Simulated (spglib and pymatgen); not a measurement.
Space group P-1 (No. 2); a = 3.6544 Å, b = 4.9677 Å, c = 6.7955 Å, α = 76.73°, β = 85.37°, γ = 74.00°

```tsv
atom	site	symmetry	x	y	z
V	2i	1	0.1989	0.5609	0.6760
Cu	1a	-1	0.0000	0.0000	0.0000
O	2i	1	0.9331	0.1200	0.2508
O	2i	1	0.2695	0.2906	0.8840
O	2i	1	0.2852	0.4451	0.4059
```

Task: Expand the sites to the full conventional cell.

Result: 9 atoms, in fractional coordinates:

| atom | x | y | z |
|---|---|---|---|
| V | 0.1989 | 0.5609 | 0.6760 |
| V | 0.8011 | 0.4391 | 0.3240 |
| Cu | 0.0000 | 0.0000 | 0.0000 |
| O | 0.0669 | 0.8800 | 0.7492 |
| O | 0.9331 | 0.1200 | 0.2508 |
| O | 0.2695 | 0.2906 | 0.8840 |
| O | 0.7305 | 0.7094 | 0.1160 |
| O | 0.2852 | 0.4451 | 0.4059 |
| O | 0.7148 | 0.5549 | 0.5941 |

Coordinates from mp-2234110 of the Materials Project (computed, not measured). (spglib and pymatgen; tolerance 0.01 Å.)
